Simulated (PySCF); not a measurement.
Gas-phase reaction: 3 C2Cl4 + C4H8 (isobutene) ⇌ 6 CHCl2 + C4H2

Computed with PySCF and rigid-rotor harmonic-oscillator thermochemistry at 1 bar. † marks an energy on the PBE0/def2-TZVP geometry and frequencies. MP2 and CCSD(T) freeze the core. Open shells (unrestricted): CHCl2 (multiplicity 2); the rest are closed-shell singlets. B3LYP is the form with VWN-RPA correlation. CHCl2: computed as isolated molecules; such fragments, hydroxides, amides, oligomers or adducts are transient or little studied in the gas. MP2 isn't extrapolated to the basis-set limit; its ΔH°(298 K) is 1157.0 kJ in def2-SVP and 1150.8 kJ in def2-TZVPP. CCSD(T) isn't extrapolated to the basis-set limit. The harmonic model lacks anharmonicity and excited electronic states, which grow with temperature; levels with a mode under 35 cm⁻¹ are left out. Internal rotation in C4H8 (isobutene) is treated as a harmonic vibration of one conformer, which makes the entropy rough. Soft modes under 120 cm⁻¹ make the harmonic entropy rough for C2Cl4.

ΔH° and ΔS° at 298 K: B3LYP/def2-TZVP† 926 kJ, 627 J/K; CCSD(T)/def2-SVP† 1085 kJ, 627 J/K; M06-2X/def2-TZVP† 1067 kJ, 627 J/K; MP2/def2-SVP† 1157 kJ, 627 J/K.

Q: With the heat capacities included, give log10 K (1 bar) at 600, 1200, 1400, 1600, 2500 K from B3LYP/def2-TZVP†, CCSD(T)/def2-SVP†, M06-2X/def2-TZVP†, MP2/def2-SVP†.

A: 
```tsv
T (K)	B3LYP/def2-TZVP†	CCSD(T)/def2-SVP†	M06-2X/def2-TZVP†	MP2/def2-SVP†
600	-47.8	-61.6	-60.1	-67.9
1200	-7.6	-14.6	-13.8	-17.7
1400	-2.0	-7.9	-7.3	-10.6
1600	2.2	-3.0	-2.4	-5.3
2500	12.6	9.2	9.6	7.7
```
